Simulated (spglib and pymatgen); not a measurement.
This cell was written in a non-standard basis with a shifted origin.

```xyz
16
Lattice="2.9253 0.0000 11.8656 2.9253 6.8705 23.7311 0.0000 -6.8705 11.8656" Properties=species:S:1:pos:R:3 pbc="T T T"
Ag     1.7762     0.3670    13.0014
Ag     0.3136    -3.0682     7.0687
Rb     3.2389     3.8023    23.1868
Rb     3.2389    -3.0682    26.5472
Rb     1.7762     0.3670    20.6144
Rb     4.7016     0.3670    40.9852
S      4.9776     5.1122    32.0872
S      0.5896    -5.1935    11.7140
S      2.9629     1.6769    26.1544
S      2.9629    -0.9429    23.5796
S      1.5002    -4.3781    20.2216
S      2.0523     2.4923    17.6468
S      1.5002    -1.7583    17.6468
S      3.5149     5.9276    26.1544
V      3.2389    -3.0682    30.7998
V      4.7016     0.3670    36.7325
```

Problem. Determine the space group and list the independent atoms.

Solution. Orthorhombic, point group mmm, Pearson symbol oF64; the primitive cell holds 16 atoms. Sites, in one of the equivalent choices of origin:

Space group Fddd, origin choice 1 (No. 70); a = 5.851 Å, b = 13.741 Å, c = 23.731 Å, α = 90.00°, β = 90.00°, γ = 90.00°

```
atom  site  symmetry       x       y       z
----  ----  --------  ------  ------  ------
Rb     16g       ..2  0.0000  0.0000  0.1792
V       8a       222  0.0000  0.0000  0.0000
Ag      8b       222  0.5000  0.5000  0.5000
S      32h         1  0.0472  0.1547  0.3042
```

The structure is the DFT-relaxed one (GGA, GGA+U or r2SCAN) of Materials Project entry mp-8901. By spglib and pymatgen, symprec 0.01 Å.
